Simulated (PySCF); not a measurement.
Gas-phase reaction: SnH₃F + F₂ → SnF₃ + 3 H

Computed with PySCF and rigid-rotor harmonic-oscillator thermochemistry at 1 bar. † marks an energy on the PBE0/def2-TZVP geometry and frequencies; other levels use their own. Open shells (unrestricted): SnF₃ (multiplicity 2), H (multiplicity 2); the rest are closed-shell singlets. Sn: scalar-relativistic def2 core potential, no spin-orbit coupling. SnH₃F, SnF₃: computed as isolated molecules; such fragments, hydroxides, amides, oligomers or adducts are transient or little studied in the gas. The harmonic model lacks anharmonicity and excited electronic states, which grow with temperature; levels with a mode under 35 cm⁻¹ are left out.

| level | ΔE electronic, kJ | ΔH°(298 K), kJ | ΔS°(298 K), J/K | ΔG°(2000 K), kJ |
|---|---|---|---|---|
| BLYP/def2-TZVP† | 144 | 107 | 194 | -337 |
| M06-2X/def2-TZVP† | 94 | 57 | 194 | -387 |
| PBE/def2-SVP | 154 | 120 | 196 | -327 |
| PBE/def2-TZVP† | 131 | 95 | 194 | -349 |
| PBE0/def2-QZVP† | 122 | 85 | 194 | -359 |
| PBE0/def2-TZVP | 129 | 92 | 194 | -351 |
| ωB97M-V/def2-TZVP† | 150 | 113 | 194 | -330 |
ΔH° is lowest at M06-2X/def2-TZVP† and highest at PBE/def2-SVP. No reference value is set beside these.
